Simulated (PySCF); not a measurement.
Lowest empty level (eV) of eight boron compounds: PBE beside M06-2X, computed with PySCF for isolated molecules in the bases named; differences from unrounded values. The eight are the first of their class met in an unordered collection, after screening for sound electronic states; none was chosen by its value. Each molecule has one DFT geometry for both levels.

| molecule | basis | M06-2X | PBE | difference |
|---|---|---|---|---|
| C₂H₆BNO, SMILES NB1CCO1 | def2-TZVP | 1.46 | 0.21 | -1.25 |
| C₂H₅BFNO, SMILES B1([C@H](CO1)F)N | def2-TZVP | 1.34 | -0.36 | -1.70 |
| C5H7BO, SMILES C1[C@@H](B(C#C)O1)C | def2-TZVP | -0.22 | -2.06 | -1.84 |
| C2H3BO3, SMILES O=C1COB1O | def2-TZVP | -0.99 | -3.08 | -2.09 |
| C3H4BNO2, SMILES O=C1CB(O)C=N1 | def2-TZVP | -1.61 | -3.57 | -1.97 |
| C2H5BO3, SMILES CB(O)C(=O)O | def2-TZVP | -0.56 | -2.55 | -1.99 |
| C4H4BNO, SMILES C#C[C@@H]1N=CB1O | def2-TZVP | -0.59 | -2.69 | -2.11 |
| C₃H₉BFN, SMILES CCNB(C)F | def2-TZVP | 1.35 | 0.07 | -1.28 |

PBE lies below M06-2X in 8 and above it in 0 of the eight; the mean signed difference is -1.78 and the largest -2.11 eV.
